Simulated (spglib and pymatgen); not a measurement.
```
CELL_PARAMETERS angstrom
      4.09522     0.00000     0.00000
     -2.04761     3.54656     0.00000
      0.00000     0.00000     4.01509
ATOMIC_POSITIONS crystal
  Ce 0.66667 0.33333 0.00000
  Ni 0.33333 0.66667 0.50000
  As 0.00000 0.00000 0.50000
```

Compute the reciprocal basis b1, b2, b3 (a_i·b_j = 2π δ_ij).

rows in 1/Å:
```
1.5343  0.8858  0.0000
0.0000  1.7716  0.0000
0.0000  0.0000  1.5649
```

Zone volume 4.254 Å⁻³.

Reduce the Γ-centred 9×9×8 Monkhorst–Pack mesh by symmetry and time reversal: how many points are left?

60 of 648.

The structure is the DFT-relaxed one (GGA, GGA+U or r2SCAN) of Materials Project entry mp-1061766. Analysis: spglib and pymatgen, 0.01 Å.
